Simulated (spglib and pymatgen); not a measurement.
```cif
data_La4P8S28Tl8
_chemical_formula_sum 'La4 Tl8 P8 S28'
_space_group_name_H-M_alt 'C2/m'
_space_group_IT_number 12
_space_group_name_Hall '-C 2y'
_cell_length_a 20.95881
_cell_length_b 6.75468
_cell_length_c 9.42625
_cell_angle_alpha 90.000
_cell_angle_beta 108.466
_cell_angle_gamma 90.000
loop_
_atom_site_label
_atom_site_type_symbol
_atom_site_symmetry_multiplicity
_atom_site_Wyckoff_symbol
_atom_site_fract_x
_atom_site_fract_y
_atom_site_fract_z
_atom_site_occupancy
La1 La 4 i 0.34740 0.00000 0.16160 1
Tl1 Tl 4 i 0.01000 0.00000 0.25320 1
Tl2 Tl 4 i 0.31330 0.00000 0.67330 1
P1 P 4 i 0.45390 0.00000 0.53390 1
P2 P 4 i 0.16480 0.00000 0.06870 1
S1 S 4 i 0.01080 0.50000 0.24020 1
S2 S 4 i 0.23370 0.00000 0.27880 1
S3 S 8 j 0.09910 0.25410 0.56040 1
S4 S 8 j 0.10370 0.24330 0.04120 1
S5 S 4 i 0.28650 0.50000 0.09100 1
```

Problem. Decompose the zone-centre vibrations into irreducible representations and say which are IR or Raman active.

Solution. Point group 2/m, 24 atoms in the primitive cell, 72 modes. Γ = 22Ag + 14Bg + 14Au + 22Bu. Acoustic: Au + 2Bu. IR active: 13Au + 20Bu. Raman active: 22Ag + 14Bg. Silent: none. (Labels as in phonopy's character tables, standard setting.)

Problem. Can this crystal be polar, piezoelectric or chiral, and how many independent tensor components has it?

Solution. 
```
Property                                                                                                    Result
------------------------  ----------------------------------------------------------------------------------------
Point group                                                                                                    2/m
Centre of inversion                                                                                            yes
Chiral (Sohncke) group                                                                                          no
Spontaneous polarisation                                                                                 forbidden
Dielectric tensor                                                       4 independent; non-zero ε11, ε22, ε33, ε13
Piezoelectric tensor                                                                                      all zero
Elastic tensor            13 independent; non-zero C11, C12, C13, C15, C22, C23, C25, C33, C35, C44, C46, C55, C66
```

(Cartesian frame: b along y, a along x; Voigt indices.)

Coordinates from mp-1190334 of the Materials Project (computed, not measured). Analysis: spglib and pymatgen, 0.01 Å.
